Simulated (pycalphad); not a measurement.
An equivalent pycalphad script:

```python
from pycalphad import Database, equilibrium, calculate, variables as v
import numpy as np
db = Database('COST507.tdb')
comps = ['CR', 'CU', 'VA']
phases = ['BCC_A2', 'FCC_A1', 'LIQUID']
eq = equilibrium(db, comps, phases, {v.X('CU'): 0.171, v.T: np.arange(2350, 499, -50), v.P: 101325, v.N: 1}, output=['HM', 'SM'])
```

Source of the numbers: pycalphad with the COST 507 light-alloy database (1999); pressure 1 atm. The database dates from 1999; later assessments differ in places, in temperatures and in the compounds included. Phase fractions are per mole of atoms. Diffusion is slow at the low end, where real alloys seldom reach equilibrium.

Results at three of the temperatures:

```
T = 2350.00 K, P = 101325 Pa, N = 1 mol of atoms
G = -148558 J/mol, H = 101653 J/mol, S = 106.47 J/(mol K)  (SER reference)
chemical potentials (J/mol): Cr -142278, Cu -179006
phase             fraction      x(Cr)      x(Cu)
LIQUID              1.0000     0.8290     0.1710
```

```
T = 800.00 K, P = 101325 Pa, N = 1 mol of atoms
G = -27465 J/mol, H = 13301 J/mol, S = 50.96 J/(mol K)  (SER reference)
chemical potentials (J/mol): Cr -26138, Cu -33897
phase             fraction      x(Cr)      x(Cu)
BCC_A2              0.8290     1.0000   5.56e-14
FCC_A1              0.1710   2.24e-05     1.0000
```

```
T = 500.00 K, P = 101325 Pa, N = 1 mol of atoms
G = -13988 J/mol, H = 5062 J/mol, S = 38.10 J/(mol K)  (SER reference)
chemical potentials (J/mol): Cr -13161, Cu -17995
phase             fraction      x(Cr)      x(Cu)
BCC_A2              0.8290     1.0000      1e-14
FCC_A1              0.1710   3.53e-10     1.0000
```

Changes of the phase set, refined by bisection:

```tsv
T (K)	phases above	phases below
1993.2	liquid	bcc + liquid
1347.9	bcc + liquid	bcc + fcc
```

FCC_A1 is fcc; BCC_A2 is bcc.
